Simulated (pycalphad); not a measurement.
CALPHAD calculation (pycalphad, COST 507 light-alloy database (1999)), 1 atm. These are 1990s assessments: newer ones move some temperatures and phases. Amounts are mole fractions of atoms.

Q: Give the equilibrium state of Al-1.165Ti (wt.%) at 627 °C.

A: FCC_A1, fraction 0.997, with 1.1 Ti wt.%; AL3M_D022, fraction 0.003, with 37.2 Ti wt.%.

Q: Give the equilibrium state of Al-1.165Ti (wt.%) at 702 °C.

A: LIQUID, fraction 0.978, with 0.20 Ti wt.%; AL3M_D022, fraction 0.022, with 37.2 Ti wt.%.

Database names, with the compositions (at.%) that they take in these runs: AL3M_D022: Al 75 Ti 25. FCC_A1 is fcc.
